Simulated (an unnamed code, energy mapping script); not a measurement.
# CsGdS2: exchange couplings from total energies

Aim: the exchange couplings of CsGdS2 from the energies of a few collinear orders, and the ordering temperature that they give.

Method: PBE with U = 6 eV on Gd f, ortho-atomic projectors; plane waves, U on orthogonalised atomic orbitals unless named otherwise, collinear spin, no spin–orbit coupling, in the unnamed code.

## Step 1: Starting point

Symmetry: R-3m, No. 166, trigonal system. Conventional cell: a = 4.117 Å, b = 4.117 Å, c = 24.041 Å, α = 90.00°, β = 90.00°, γ = 120.00°. Nearest to Cs lie 6 S at 3.38 Å. Nearest to Gd lie 6 S at 2.87 Å. Nearest to S lie 3 Gd at 2.87 Å and 3 Cs at 3.38 Å. Farther neighbours and most contacts between anions are not listed.

As a file:

```cif
data_structure
_symmetry_space_group_name_H-M 'P 1'
_symmetry_Int_Tables_number 1
_cell_length_a 8.3587
_cell_length_b 8.3587
_cell_length_c 8.3587
_cell_angle_alpha 28.515
_cell_angle_beta 28.515
_cell_angle_gamma 28.515
_cell_volume 117.64
loop_
_atom_site_label
_atom_site_type_symbol
_atom_site_fract_x
_atom_site_fract_y
_atom_site_fract_z
_atom_site_occupancy
Cs1 Cs 0.00000 0.00000 0.00000 1
Gd2 Gd 0.50000 0.50000 0.50000 1
S3 S 0.23360 0.23360 0.23360 1
S4 S 0.76640 0.76640 0.76640 1
```

A Hubbard U penalises fractional filling of the shell. It raises the cost of virtual hops to the neighbours, so couplings that rest on such hops usually weaken.

## Step 2: Which atoms carry moments

One run in the crystal's own cell, under PBE with U = 5.4 eV on Gd f, ortho-atomic projectors, shows which elements keep a moment. Transition or f elements with 0.3 μB or more enter the spin model; moments induced on other atoms do not.

File input.yaml:

```yaml
crystal:
  lattice:
    - [2.05862, 1.188544811, 8.0136]
    - [-2.05862, 1.188544811, 8.0136]
    - [0.0, -2.377089622, 8.0136]
  atoms:
    - { symbol: Cs, position: [0.0, 0.0, 0.0] }
    - { symbol: Gd, position: [0.5, 0.5, 0.5], spin: 7.0 }
    - { symbol: S, position: [0.2336, 0.2336, 0.2336] }
    - { symbol: S, position: [0.7664, 0.7664, 0.7664] }
magnetization:
  spin_polarized: true
kpoints:
  mp_grid: { grid: [7, 7, 7] }
hamiltonian:
  xc: pbe
  hubbard:
    sites: [{ species: Gd, l: f, u_eff: 5.4 }]
    projectors: ortho-atomic
scf:
  occupations: { method: fermi_dirac, width: 0.05 }
output:
  eigenvalues: true
```

Command:

```sh
$ dft run input.yaml --threads 4 --pin off --max-ram 8192MiB --backend cpu --events-out ev --progress --plain --runs-dir out
```

Numbers of over 12 decimals in the logs are rounded to 6 here.

What it wrote:

```text
basis.fft_grid_basis auto: the FFT boxes are laid along the combinations [[1, 0, -1], [0, 1, -1], [0, 0, 1]] of the cell's own vectors, 4.117, 4.117 and 8.359 Å long. The dense box has 30×30×60 points. Along the cell's own vectors, as sized, it would have 60×60×60, 4.00 times as many. Of the 12 symmetry operations that the crystal satisfies within crystal.symmetry.tolerance (time reversal apart; of a slab, those that [...]
Engine: dft, aarch64-unknown-linux-gnu
Pseudopotentials: kind: paw
Pseudopotential: Cs, paw, valence charge 9, recommended cutoff 420 eV (normal), Cs.paw
Pseudopotential: Gd, paw, valence charge 18, recommended cutoff 420 eV (normal), Gd.paw
Pseudopotential: S, paw, valence charge 6, recommended cutoff 420 eV (normal), S.paw
Functional definition: PBE
  parameter kappa = 0.804
  parameter beta = 0.066725
  exchange = pbe_x(kappa = kappa, mu = beta*pi^2/3)
  correlation = pbe_c(beta = beta)
Crystal: 4 atoms, lattice volume = 117.644 Å³
Basis set: ecut = 420 eV, 2253 PW (Γ), FFT grids on a1−a3, a2−a3, a3
Bands: 28, of which v1, the nominal top of the filled ones, is band 20 counted from 1 (19 counted from 0)
Symmetry: 12 space group operations
Space group: R-3m (ITA 166), of the structure as read, at distance tolerance 4.9e-5 Å
Magnetic group: BNS 166.97 (UNI 1327), of the structure as read, at distance tolerance 4.9e-5 Å
k-points: 44 of 343
Non-local potential: Cs, projectors of the file, l = 0: 3, l = 1: 2, l = 2: 2, l = 3: 2
Non-local potential: Gd, projectors of the file, l = 0: 3, l = 1: 2, l = 2: 2, l = 3: 3
Non-local potential: S, projectors of the file, l = 0: 2, l = 1: 2, l = 2: 2
PAW form: soft (Blöchl's): semilocal exchange-correlation on the pseudo side does not see the compensation charge
PAW one-centre angular grid: Cs, 194 points (default); XC on 64 Gauss nodes
PAW one-centre angular grid: Gd, 590 points (default); XC on 64 Gauss nodes
PAW one-centre angular grid: S, 110 points (default); XC on 64 Gauss nodes
Initial density: superposition of atomic densities (chi_scale 0.1, normalization cell, long waves kept (reshape's long-wave potential 0.09 eV rms))
Starting moments: Σ|m| = 7 μB on 1 of 4 sites
Initial wavefunctions: pseudopotential atomic-orbital guess
Functional: x = pbe(κ = 0.804, μ = 0.219515), c = pbe(β = 0.066725)
iter 1 solved again at ethr=1.84e-3 eV; its pass at ethr=3.10e-3 eV (dr2=7.16e-1 eV) is discarded
SCF iter   1: F=—  HF=-16813.281316 eV  |F-HF|=—  |Δ(HF+E_count)|=         —  Δρ=2.37e-2 (↑1.78e-2 ↓2.37e-2)  dr2=7.30e-1  dr2_m=3.37e-1  M=7.000 μB ∫|m|=7.067 μB  β_m=0.30  ethr=1.84e-3  ⟨swp⟩=1.0  Hψ=14906  notcnv=0
Mixer restart at iter 1: flushing history
[...]
SCF iter   5: F=—  HF=-16814.131659 eV  |F-HF|=—  |Δ(HF+E_count)|=   1.91e-3  Δρ=5.44e-4 (↑5.44e-4 ↓3.81e-4)  dr2=9.80e-4  dr2_m=6.31e-5  M=7.000 μB ∫|m|=7.213 μB  β_m=0.80  ethr=5.39e-6  ⟨swp⟩=2.5  Hψ=4452  notcnv=0  defer=90
SCF iter   6: F=—  HF=-16814.132642 eV  |F-HF|=—  |Δ(HF+E_count)|=   9.82e-4  Δρ=1.30e-4 (↑1.30e-4 ↓1.26e-4)  dr2=7.26e-5  dr2_m=6.32e-6  M=7.000 μB ∫|m|=7.215 μB  β_m=0.86  ethr=2.51e-6  ⟨swp⟩=2.0  Hψ=4673  notcnv=0  defer=90
SCF iter   7: F=—  HF=-16814.132767 eV  |F-HF|=—  |Δ(HF+E_count)|=   1.25e-4  Δρ=4.73e-5 (↑2.48e-5 ↓4.73e-5)  dr2=6.91e-6  dr2_m=3.56e-7  M=7.000 μB ∫|m|=7.215 μB  β_m=0.84  ethr=1.86e-7  ⟨swp⟩=2.0  Hψ=4174  notcnv=0  defer=90
SCF iter   8: F=—  HF=-16814.132775 eV  |F-HF|=—  |Δ(HF+E_count)|=   7.90e-6  Δρ=1.10e-5 (↑1.10e-5 ↓1.02e-5)  dr2=5.51e-7  dr2_m=3.68e-8  M=7.000 μB ∫|m|=7.215 μB  β_m=0.92  ethr=1.77e-8  ⟨swp⟩=2.0  Hψ=4180  notcnv=0  defer=90
SCF iter   9: F=-16814.132776 eV  HF=-16814.132776 eV  |F-HF|=4.70e-9  |Δ(HF+E_count)|=   1.09e-6  Δρ=4.41e-6 (↑1.85e-6 ↓4.41e-6)  dr2=4.64e-8  dr2_m=5.37e-9  M=7.000 μB ∫|m|=7.215 μB  ethr=2.56e-10  ⟨swp⟩=8.0  Hψ=10899  notcnv=0
SCF 1 converged in 9 iterations: F = -16814.132776 eV  dr2 = 4.64e-8
[...]
SCF converged after 9 iterations
Magnetization: 7.0000 μB (23.0000 up, 16.0000 down)
Absolute magnetization: 7.2152 μB (∫|ρ↑−ρ↓|, with the PAW one-centre terms)
Spin contamination: 0.0120 ħ² per cell (⟨S²⟩ above its minimum at these occupations)
Per-site moments (μB) at R_I (Å): [(-0.00272433, 1.392722), (7.001331, 1.184088), (-0.044135, 1.184088), (-0.044135, 1.184088)]
Free energy (F): -16814.132776 eV
Harris-Foulkes:  -16814.132776 eV  (|F-HF|=4.70e-9)
Internal energy: -16814.132776 eV  (E = F + TS)
E sigma→0 (E₀):  -16814.132776 eV
Fermi energy:    7.749088 eV
--- Per-component energies (eV) ---
  E_band       = -136.906728
  E_kinetic    = 760.395615
  E_local      = -3392.325179  (includes V_loc(G=0)·N_el)
  E_nonlocal   = 372.216055
  E_hartree    = 1415.854705
  E_xc         = -604.745150
  E_vxc        = -557.984492  (∫ρ·V_xc dr)
  E_hubbard    = 0.128818  (on-site DFT+U / exact-exchange correction)
  E_vhub       = -18.730213  (the Hubbard potential's part of the band-sum identity)
  E_paw        = -12714.979775  (= ΣΔE_a)
  E_vpaw       = -132.198216  (= ΣTr[D̂ρ^β])
  E_aug_tail   = 0.000002  (compensation charges beyond the density's cutoff)
  E_ewald      = -2650.677867
  E_smearing   = -0.000000  (= −TS)
  E_closure    = -0.000000  (closes the sum)
  Σ components = -16814.132776   (vs F -16814.132776, Δ=0.00e0)
--- Band table (eV; the first three rows and the last of 88) ---
  k-point 0 ↑: bands = [... 16 lower, 0.0794, 4.1156, 5.3540, 5.3540, 6.7239, 6.8522, 6.8522, 9.7758, ... 4 higher]
  k-point 1 ↑: bands = [... 16 lower, 0.0341, 4.3652, 5.2904, 5.4228, 6.1065, 6.5810, 6.6334, 9.6783, ... 4 higher]
  k-point 2 ↑: bands = [... 16 lower, -0.0297, 4.5718, 4.9733, 5.5082, 5.5319, 6.2869, 6.2935, 9.2888, ... 4 higher]
  k-point 43 ↓: bands = [... 16 lower, 10.0440, 10.4829, 10.5492, 10.5702, 10.5952, 10.6074, 10.6416, 10.6678, ... 4 higher]
Occupation matrices written to <dir>
```

Elapsed: 5.3 s, on 4 threads of Arm Neoverse V2, shared host; peak memory 0.66 GiB.

In the SCF lines HF is the Harris–Foulkes energy and dr2 the Hartree energy of the density residual, in eV; the loop may stop once dr2 is under the threshold and the program's other checks hold. Hψ counts applications of the Hamiltonian.

Spin moment in the sphere by atom:

```
atom  spin moment in the sphere (μB)
 Cs1                            0.00
 Gd2                            7.00
  S3                           -0.04
  S4                           -0.04
```

The run ends ferromagnetic; Gd carries the moments.

## Step 3: Seed run in the crystal's own cell

A corrected shell can settle in several orbital fillings. One parallel run, with an occupation width a fifth wider than the orders use, therefore is to supply the occupation matrices. All orders start from them.

input.yaml: that of step 2 with these lines changed.

```diff
@@ -17,6 +17,6 @@
   hubbard:
-    sites: [{ species: Gd, l: f, u_eff: 5.4 }]
+    sites: [{ species: Gd, l: f, u_eff: 6.0 }]
     projectors: ortho-atomic
 scf:
-  occupations: { method: fermi_dirac, width: 0.05 }
+  occupations: { method: fermi_dirac, width: 0.06 }
 output:
```

What it wrote:

```text
[...]
Crystal: 4 atoms, lattice volume = 117.644 Å³
Basis set: ecut = 420 eV, 2253 PW (Γ), FFT grids on a1−a3, a2−a3, a3
Bands: 28, of which v1, the nominal top of the filled ones, is band 20 counted from 1 (19 counted from 0)
Symmetry: 12 space group operations
[...]
k-points: 44 of 343
[...]
Starting moments: Σ|m| = 7 μB on 1 of 4 sites
[...]
SCF iter   9: F=-16814.119126 eV  HF=-16814.119126 eV  |F-HF|=1.43e-8  |Δ(HF+E_count)|=   1.15e-6  Δρ=4.66e-6 (↑1.68e-6 ↓4.66e-6)  dr2=5.29e-8  dr2_m=6.03e-9  M=7.000 μB ∫|m|=7.223 μB  ethr=2.56e-10  ⟨swp⟩=7.4  Hψ=10791  notcnv=0
SCF 1 converged in 9 iterations: F = -16814.119126 eV  dr2 = 5.29e-8
[...]
SCF converged after 9 iterations
Magnetization: 7.0000 μB (23.0000 up, 16.0000 down)
Absolute magnetization: 7.2231 μB (∫|ρ↑−ρ↓|, with the PAW one-centre terms)
[...]
Per-site moments (μB) at R_I (Å): [(-0.00286464, 1.392722), (7.004726, 1.184088), (-0.045622, 1.184088), (-0.045622, 1.184088)]
Free energy (F): -16814.119126 eV
[...]
Internal energy: -16814.119126 eV  (E = F + TS)
E sigma→0 (E₀):  -16814.119126 eV
Entropy (-TS):   -0.000000 eV (-0.000 meV/atom)
Fermi energy:    7.749546 eV
[...]
--- Band table (eV; the first three rows and the last of 88) ---
  k-point 0 ↑: bands = [... 16 lower, -0.0939, 4.1155, 5.3533, 5.3533, 6.7240, 6.8522, 6.8522, 9.7729, ... 4 higher]
  k-point 1 ↑: bands = [... 16 lower, -0.1585, 4.3650, 5.2897, 5.4220, 6.1060, 6.5813, 6.6332, 9.6731, ... 4 higher]
  k-point 2 ↑: bands = [... 16 lower, -0.2779, 4.5713, 4.9731, 5.5077, 5.5312, 6.2873, 6.2932, 9.2840, ... 4 higher]
  k-point 43 ↓: bands = [... 16 lower, 10.0706, 10.6501, 10.7537, 10.8295, 10.8614, 10.8725, 10.8822, 10.9363, ... 4 higher]
Occupation matrices written to <dir>
```

The job ended after 5.8 s (4 threads; peak memory 0.64 GiB; 16 s of CPU time).

Read from the output:

- final state: ferromagnetic
- electrons in the corrected shells: 7.028 e
- largest moment: 7.005 μB

## Step 4: Run 1 (parallel; cell A, 8 atoms)

Each cell gets its own parallel run on the same mesh, so that most of the mesh error cancels in the differences.

File input.yaml:

```yaml
crystal:
  lattice:
    - [-4.11724, 0.0, 0.0]
    - [0.0, 7.131268866, 0.0]
    - [2.05862, -1.188544811, -8.0136]
  atoms:
    - { symbol: Cs, position: [0.0, 0.0, 0.0] }
    - { symbol: Cs, position: [0.5, 0.5, 0.0] }
    - { symbol: Gd, position: [0.25, 0.75, 0.5], spin: 7.0 }
    - { symbol: Gd, position: [0.75, 0.25, 0.5], spin: 7.0 }
    - { symbol: S, position: [0.6496, 0.8832, 0.2992] }
    - { symbol: S, position: [0.1496, 0.3832, 0.2992] }
    - { symbol: S, position: [0.8504, 0.6168, 0.7008] }
    - { symbol: S, position: [0.3504, 0.1168, 0.7008] }
magnetization:
  spin_polarized: true
kpoints:
  mp_grid: { grid: [7, 4, 7] }
hamiltonian:
  xc: pbe
  hubbard:
    sites:
      - { species: Gd, l: f, u_eff: 6.0 }
      - { site: 2, l: f, u_eff: 6.0, starting_ns: [{ spin: up, occupation_matrix: gd2_major }, { spin: down, occupation_matrix: gd2_minor }] }
      - { site: 3, l: f, u_eff: 6.0, starting_ns: [{ spin: up, occupation_matrix: gd2_major }, { spin: down, occupation_matrix: gd2_minor }] }
    projectors: ortho-atomic
    occupation_matrices:
      gd2_major:
        matrix:
          - [0.999, 0.0, 0.0, 0.0, 0.0, 0.0, 0.0]
          - [0.0, 0.999, 0.0, 0.0, 0.0, 0.0, 0.0]
          - [0.0, 0.0, 0.999, 0.0, 0.0, 0.0, 0.0]
          - [0.0, 0.0, 0.0, 0.999, 0.0, 0.0, 0.0]
          - [0.0, 0.0, 0.0, 0.0, 0.999, 0.0, 0.0]
          - [0.0, 0.0, 0.0, 0.0, 0.0, 0.999, 0.0]
          - [0.0, 0.0, 0.0, 0.0, 0.0, 0.0, 0.999]
      gd2_minor:
        matrix:
          - [0.005, 0.0, 0.0, 0.0, 0.0, 0.0, 0.004]
          - [0.0, 0.003, 0.0, 0.0, -0.002, 0.0, 0.0]
          - [0.0, 0.0, 0.003, -0.002, 0.0, 0.0, 0.0]
          - [0.0, 0.0, -0.002, 0.008, 0.0, 0.0, 0.0]
          - [0.0, -0.002, 0.0, 0.0, 0.008, 0.0, 0.0]
          - [0.0, 0.0, 0.0, 0.0, 0.0, 0.003, 0.0]
          - [0.004, 0.0, 0.0, 0.0, 0.0, 0.0, 0.006]
scf:
  occupations: { method: fermi_dirac, width: 0.05 }
output:
  eigenvalues: true
  write_density: true
  write_potential: true
  elf: true
  volumetric_format: npy
```

What it wrote:

```text
[...]
Crystal: 8 atoms, lattice volume = 235.288 Å³
Basis set: ecut = 420 eV, 4559 PW (Γ)
Bands: 56, of which v1, the nominal top of the filled ones, is band 39 counted from 1 (38 counted from 0)
Symmetry: 8 space group operations
[...]
k-points: 60 of 196
[...]
Starting moments: Σ|m| = 14 μB on 2 of 8 sites
[...]
SCF iter   6: F=—  HF=-33628.228464 eV  |F-HF|=—  |Δ(HF+E_count)|=   1.18e-2  Δρ=3.46e-4 (↑3.46e-4 ↓2.48e-4)  dr2=7.11e-4  dr2_m=1.67e-5  M=14.000 μB ∫|m|=14.453 μB  β_m=0.30  ethr=5.07e-6  ⟨swp⟩=2.0  Hψ=10447  notcnv=0  defer=639
[...]
spin-set hold released at iteration 6 (site moments contracting): the magnetisation degrees of freedom join the quasi-Newton model from the next iteration; the mixer history was flushed
SCF iter   7: F=—  HF=-33628.233242 eV  |F-HF|=—  |Δ(HF+E_count)|=   4.78e-3  Δρ=2.40e-4 (↑2.40e-4 ↓2.03e-4)  dr2=4.01e-4  dr2_m=9.90e-6  M=14.000 μB ∫|m|=14.451 μB  β_m=0.64  ethr=9.12e-7  ⟨swp⟩=2.1  Hψ=9984  notcnv=0  defer=628
[...]
SCF iter  12: F=-33628.238642 eV  HF=-33628.238642 eV  |F-HF|=7.13e-10  |Δ(HF+E_count)|=   5.59e-8  Δρ=4.54e-7 (↑4.54e-7 ↓3.52e-7)  dr2=2.05e-9  dr2_m=5.09e-11  M=14.000 μB ∫|m|=14.447 μB  ethr=1.28e-10  ⟨swp⟩=13.0  Hψ=26464  notcnv=0
SCF 1 converged in 12 iterations: F = -33628.238642 eV  dr2 = 2.05e-9
[...]
SCF converged after 12 iterations
Magnetization: 14.0000 μB (46.0000 up, 32.0000 down)
Absolute magnetization: 14.4467 μB (∫|ρ↑−ρ↓|, with the PAW one-centre terms)
[...]
Per-site moments (μB) at R_I (Å): [(-0.00286151, 1.392722), (-0.00286151, 1.392722), (7.004782, 1.184088), (7.004782, 1.184088), (-0.045692, 1.184088), (-0.045692, 1.184088), (-0.045692, 1.184088), (-0.045692, 1.184088)]
Free energy (F): -33628.238642 eV
[...]
Internal energy: -33628.238642 eV  (E = F + TS)
E sigma→0 (E₀):  -33628.238642 eV
Fermi energy:    7.748984 eV
[...]
--- Specified on-site occupations, and those of the state reported ---
  electrons in the specified blocks: 14.0580 specified, 14.0565 found
  site 3 (l=f) ↓: largest change of an orbital's occupation 0.0014; electrons 0.0360 specified, 0.0360 found; spectral distance 0.0015
[...]
site 2 (l=f) ↑: largest change of an orbital's occupation 0.0002; electrons 6.9930 specified, 6.9923 found; spectral distance 0.0003
[...]
--- Band table (eV; the first three rows and the last of 120) ---
  k-point 0 ↑: bands = [... 35 lower, 4.3490, 4.8447, 5.3531, 5.3531, 5.5337, 5.6405, 5.7201, 6.1379, ... 13 higher]
  k-point 1 ↑: bands = [... 35 lower, 4.2402, 4.9189, 5.3636, 5.3636, 5.4968, 5.5229, 5.8941, 6.1843, ... 13 higher]
  k-point 2 ↑: bands = [... 35 lower, 4.3843, 5.0196, 5.3881, 5.3881, 5.4259, 5.4278, 6.1218, 6.2747, ... 13 higher]
  k-point 59 ↓: bands = [... 35 lower, 10.7131, 10.7777, 10.8037, 10.8040, 10.8101, 10.8313, 10.8431, 10.8637, ... 13 higher]
Occupation matrices written to <dir>
```

Wall time 34 s (4 threads); peak memory 1.6 GiB.

Spin moment in the sphere by atom:

```
atom  spin moment in the sphere (μB)
 Cs1                            0.00
 Cs2                            0.00
 Gd3                            7.00
 Gd4                            7.00
  S5                           -0.05
  S6                           -0.05
  S7                           -0.05
  S8                           -0.05
```

The run ends ferromagnetic.

Spin density in the ab plane at fractional z = 0.000, with atoms of Cs within 0.2 Å of it.

Ten even steps from '_' (-4.06 × 1e-4 e/Å³) to '@' (1.18 × 1e-4 e/Å³), each cell a mean:
```
##--__--##%%%%%%%%%%**::__==
..__..++##%%%%##%%%%##==____
..::++##%%%%######%%%%**==::
****##%%%%%%######%%%%%%##**
%%%%%%%%%%##########%%%%%%%%
%%%%%%%%%%%%%%%%%%%%%%%%%%%%
####%%%%%%%%%%%%%%%%%%%%####
####%%%%%%########%%%%%%####
####%%%%##++--::==++##%%%%##
##%%%%##==..______::**##%%##
%%%%%%**::__--++..__==##%%%%
%%%%%%**..__##@@==__--**%%%%
%%%%%%**..__++##::__--##%%%%
##%%%%##--____..__..++##%%%%
####%%%%**==::..::++##%%%%##
####%%%%####******##%%%%####
######%%%%%%%%%%%%%%%%%%####
%%%%%%%%%%%%%%%%%%%%####%%%%
%%%%%%%%%%##########%%%%%%%%
####%%%%%%########%%%%%%####
::--**##%%%%######%%%%##++--
____::**%%%%####%%%%##++..__
++::__--##%%%%%%%%%%**::__--
@@++__::##%%%%%%%%%%++....##
```
Columns run along a (4.1 Å), rows up along b (7.1 Å). Atoms in or near the plane, at fractional coordinates: Cs at (0.00, 0.00), Cs at (0.50, 0.50).

ELF in the ab plane at fractional z = 0.000, with atoms of Cs within 0.2 Å of it. It is the smooth field of the valence electrons, not physical close to the nuclei.

Ten even steps from '0' (0.01) to '9' (0.88), each cell a mean:
```
03998400169972
67997300149997
99985100027999
99862000003699
65310000000245
11000000000001
00001345420000
00015788873100
00259999998410
00489988999720
01699831589840
01699600279940
01699710389940
00589976899830
00269999998510
00037899985200
00002456531000
00000011100000
54200000000134
88641000002578
99984100016899
89997200038999
14998400159973
01898500169960
```
Columns run along a (4.1 Å), rows up along b (7.1 Å). Atoms in or near the plane, at fractional coordinates: Cs at (0.00, 0.00), Cs at (0.50, 0.50).

[end of part 1 of 3]

[Logs and program files are shortened in this print: banners, set-up blocks, solver, clock and traceback lines can be left out without a mark of their own.]

[Logs are printed without paths, hosts, clocks, repeated set-up lines and the standing remarks that a program may print on its own settings, such as how far it seeks lower states.]

[Hosts, paths, dates, database ids (printed as entryN), source tags and the programs' standing remarks are cut or masked in the printed files.]

[Where a cell is said to come from a database of computed structures, the database is the Materials Project.]
